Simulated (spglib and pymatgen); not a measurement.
## CaCu in P2₁/m

Space group P2₁/m (No. 11); a = 5.787 Å, b = 4.188 Å, c = 19.558 Å, α = γ = 90.00°, β = 94.56°

| atom | site | symmetry | x | y | z |
|---|---|---|---|---|---|
| Ca | 2e | m | 0.3451 | 0.2500 | 0.8715 |
| Ca | 2e | m | 0.5459 | 0.2500 | 0.6713 |
| Ca | 2e | m | 0.2408 | 0.2500 | 0.4722 |
| Ca | 2e | m | 0.9400 | 0.2500 | 0.2717 |
| Ca | 2e | m | 0.1446 | 0.2500 | 0.0721 |
| Cu | 2e | m | 0.1951 | 0.7500 | 0.1886 |
| Cu | 2e | m | 0.0528 | 0.2500 | 0.6115 |
| Cu | 2e | m | 0.7500 | 0.2500 | 0.4115 |
| Cu | 2e | m | 0.4036 | 0.2500 | 0.2116 |
| Cu | 2e | m | 0.6043 | 0.2500 | 0.0113 |

Question: Generate every atomic position in the conventional cell.

Answer: 20 atoms, in fractional coordinates:

| atom | x | y | z |
|---|---|---|---|
| Ca | 0.3451 | 0.2500 | 0.8715 |
| Ca | 0.6549 | 0.7500 | 0.1285 |
| Ca | 0.4541 | 0.7500 | 0.3287 |
| Ca | 0.5459 | 0.2500 | 0.6713 |
| Ca | 0.2408 | 0.2500 | 0.4722 |
| Ca | 0.7592 | 0.7500 | 0.5278 |
| Ca | 0.0600 | 0.7500 | 0.7283 |
| Ca | 0.9400 | 0.2500 | 0.2717 |
| Ca | 0.1446 | 0.2500 | 0.0721 |
| Ca | 0.8554 | 0.7500 | 0.9279 |
| Cu | 0.1951 | 0.7500 | 0.1886 |
| Cu | 0.8049 | 0.2500 | 0.8114 |
| Cu | 0.0528 | 0.2500 | 0.6115 |
| Cu | 0.9472 | 0.7500 | 0.3885 |
| Cu | 0.2500 | 0.7500 | 0.5885 |
| Cu | 0.7500 | 0.2500 | 0.4115 |
| Cu | 0.4036 | 0.2500 | 0.2116 |
| Cu | 0.5964 | 0.7500 | 0.7884 |
| Cu | 0.3957 | 0.7500 | 0.9887 |
| Cu | 0.6043 | 0.2500 | 0.0113 |

Coordinates from mp-30471 of the Materials Project (computed, not measured). Worked out with spglib and pymatgen to 0.01 Å.
